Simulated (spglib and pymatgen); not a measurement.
Space group P4/nmm, origin choice 1 (No. 129); a = b = 4.381 Å, c = 8.982 Å, α = β = γ = 90.00°

```tsv
atom	site	symmetry	x	y	z
Sr	2c	4mm	0.5000	0.0000	0.3325
Sn	2c	4mm	0.0000	0.5000	0.0526
P	2c	4mm	0.0000	0.5000	0.3261
```

Problem. How many optical modes are there at Γ, of which symmetry, and which show in IR and Raman spectra?

Solution. Point group 4/mmm, 6 atoms in the primitive cell, 18 modes. Γ = 3A1g + 3Eg + 3A2u + 3Eu. Acoustic: A2u + Eu. IR active: 2A2u + 2Eu. Raman active: 3A1g + 3Eg. Silent: none. (Labels as in phonopy's character tables, standard setting.)

The structure is the DFT-relaxed one (GGA, GGA+U or r2SCAN) of Materials Project entry mp-8539. (spglib and pymatgen; tolerance 0.01 Å.)
